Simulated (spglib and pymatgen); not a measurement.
An unreduced description of a crystal follows.

```
Er2SO2
1.0
   -0.10503    -6.22560    -4.21192
   -1.35867     0.75749     7.35457
   -3.38945     0.00138    -1.57625
Er O S
4 4 2
Cartesian
 -1.35199  -3.47047   1.18917
 -2.31486  -0.73572  -1.17028
 -3.24864  -3.15799  -3.59676
 -2.18073   0.33287   2.97461
 -3.08813  -4.68575   0.48910
 -3.93906  -4.67607  -2.11349
 -2.87116  -1.18522   4.45788
 -0.66156  -1.95238  -0.29410
 -3.46110  -1.56808   1.29378
 -1.13956  -5.06031  -3.70134
```

Q: What is the symmetry of this crystal? Give space group, standard cell and sites.

A: Trigonal, point group -3m, Pearson symbol hP5; the primitive cell holds 5 atoms. Sites, in one of the equivalent choices of origin:

Space group P-3m1 (No. 164); a = b = 3.7380 Å, c = 6.5220 Å, α = β = 90.00°, γ = 120.00°

```json
[
 {"atom": "Er", "site": "2d", "symmetry": "3m.", "x": "0.3333", "y": "0.6667", "z": "0.2836"},
 {"atom": "S", "site": "1a", "symmetry": "-3m.", "x": "0.0000", "y": "0.0000", "z": "0.0000"},
 {"atom": "O", "site": "2d", "symmetry": "3m.", "x": "0.6667", "y": "0.3333", "z": "0.3708"}
]
```

Structure: Materials Project mp-12671, relaxed with DFT. (spglib and pymatgen; tolerance 0.01 Å.)
